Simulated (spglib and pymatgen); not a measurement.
Space group Ia-3 (No. 206); a = b = c = 9.574 Å, α = β = γ = 90.00°

| atom | site | symmetry | x | y | z |
|---|---|---|---|---|---|
| V | 24d | 2.. | 0.0000 | 0.2500 | 0.4680 |
| V | 8b | .-3. | 0.2500 | 0.2500 | 0.2500 |
| O | 48e | 1 | 0.1102 | 0.3444 | 0.1186 |

List the strongest reflections for Cu Kα radiation (λ = 1.54184 Å).

Simulated powder pattern, Cu Kα, λ = 1.54184 Å (kinematic, ideal powder, no thermal factors, no anomalous dispersion; the 30 strongest lines at most, above 1 %, up to 2θ = 90°):

```csv
2θ (°),I/Imax (%),hkl
22.75,14,(211)
32.39,100,(222)
37.58,13,(400)
39.95,3.2,(411)
42.21,1.0,(402)+(420)
44.38,10,(332)
48.48,8.9,(413)+(431)
52.34,3.3,(512)+(521)
54.19,48,(440)
56.01,1.7,(433)
59.52,5.1,(611)+(532)
62.91,4.4,(514)+(541)
64.57,24,(622)
66.20,5.9,(613)+(631)
67.82,2.7,(444)
69.41,1.3,(543)+(534)
70.99,1.1,(604)+(640)
72.56,3.8,(721)+(712)
74.11,1.1,(642)+(624)
78.70,1.4,(615)+(651)
80.21,4.4,(800)
81.71,2.9,(811)+(714)
83.21,1.3,(820)+(802)
84.70,1.7,(653)+(635)
86.20,1.0,(822)+(660)
87.68,2.6,(831)+(813)
89.17,6.7,(662)
```

Structure: Materials Project mp-21579, relaxed with DFT. (spglib and pymatgen; tolerance 0.01 Å.)
